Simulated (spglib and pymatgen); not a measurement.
# PmAs₃ structure problem

```
PmAs3
1.0
   -2.06728     2.06728     5.06306
    2.06728    -2.06728     5.06306
    2.06728     2.06728    -5.06306
Pm As
1 3
Cartesian
  0.00000   0.00000   0.00000
  0.00000   2.06728   2.53153
  2.06728   0.00000   2.53153
  0.00000   0.00000   5.06306
```

**Question.** Give the reciprocal lattice vectors (with 2π) and the volume of the Brillouin zone.

**Answer.** rows in 1/Å:
```
0.0000  1.5197  0.6205
1.5197  0.0000  0.6205
1.5197  1.5197  0.0000
```

Zone volume 2.866 Å⁻³.

**Question.** How many irreducible k-points remain of a Γ-centred 12×12×12 mesh, with time reversal?

**Answer.** 163 of 1728.

Structure: Materials Project mp-1186535, relaxed with DFT. By spglib and pymatgen, symprec 0.01 Å.
